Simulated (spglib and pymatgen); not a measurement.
Simulated powder pattern, Cu Kα1, λ = 1.54056 Å (kinematic, ideal powder, no thermal factors, no anomalous dispersion; the 14 strongest lines at most, above 1 %, up to 2θ = 90°):

```csv
2θ (°),I/Imax (%)
30.37,9.2
30.41,16
35.66,15
37.39,100
37.49,9.2
40.46,21
42.11,44
46.03,14
61.01,15
62.95,6.8
64.15,15
66.46,10
79.46,8.8
79.93,14
```

Task: To which candidate does the pattern belong?
(A) Ta5Ga3, I4/mcm (No. 140), a = b = 6.7798 Å, c = 11.8198 Å, α = β = γ = 90.00°
(B) TaC, Fm-3m (No. 225), a = b = c = 4.4678 Å, α = β = γ = 90.00°
(C) TaS2, P-3m1 (No. 164), a = b = 3.3829 Å, c = 6.1680 Å, α = β = 90.00°, γ = 120.00°
(D) TaS2, R-3m, hexagonal axes (No. 166), a = b = 3.3834 Å, c = 19.0542 Å, α = β = 90.00°, γ = 120.00°

Result: A, Ta5Ga3, I4/mcm (No. 140), a = b = 6.7798 Å, c = 11.8198 Å, α = β = γ = 90.00°

Other candidates: TaS2, DFT-relaxed, Materials Project mp-1690; TaC, DFT-relaxed, Materials Project mp-1086; TaS2, DFT-relaxed, Materials Project mp-555037.

Structure: Materials Project mp-1188462, relaxed with DFT. Worked out with spglib and pymatgen to 0.01 Å.
